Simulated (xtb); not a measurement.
Mo(NH)(S)(F)(NH2) (FH3MoN2S), SMILES [F][Mo]([NH2])(=[NH])=[S], multiplicity 1. All values are semi-empirical tight-binding results from xtb (GFN2-xTB unless named), good for trends rather than for accurate numbers. The structure is a stationary point at GFN2-xTB. The spin state was assumed, not searched. The structure was generated by enumeration; whether it is a known compound was not checked. One conformer was computed; it need not be the lowest.

Optimised geometry:

Bond lengths (Å): Mo1–N2 1.729, Mo1–S4 2.148, Mo1–F5 1.811, Mo1–N6 1.898, N2–H3 1.013, N6–H7 1.022, N6–H8 1.024. Angles (°): N2–Mo1–S4 111.3, N2–Mo1–F5 113.3, N2–Mo1–N6 108.1, S4–Mo1–F5 106.6, S4–Mo1–N6 105.3, F5–Mo1–N6 111.9, Mo1–N2–H3 173.1, Mo1–N6–H7 129.2, Mo1–N6–H8 122.8, H7–N6–H8 107.8.
Charge 0, spin multiplicity 1.

For metal compounds this method's bond lengths and energies can be far off.

**Question.** Estimate the properties. (An estimate is asked for; the answer gives what the named calculation found.)

**Answer.** 
```json
{
 "orbital_gap": "2.58 eV",
 "zero_point_energy": "25.1 kcal/mol",
 "G − E(el) at 298.15 K (modified RRHO)": "4.9 kcal/mol"
}
```

Computed atomic charges and the Wiberg bond orders between heavy atoms:
charges (e) Mo1 0.78, N2 -0.43, H3 0.21, S4 -0.32, F5 -0.30, N6 -0.37, H7 0.21, H8 0.21. Bond orders Mo1–N2 2.27, Mo1–S4 2.19, Mo1–F5 1.05, Mo1–N6 1.38.
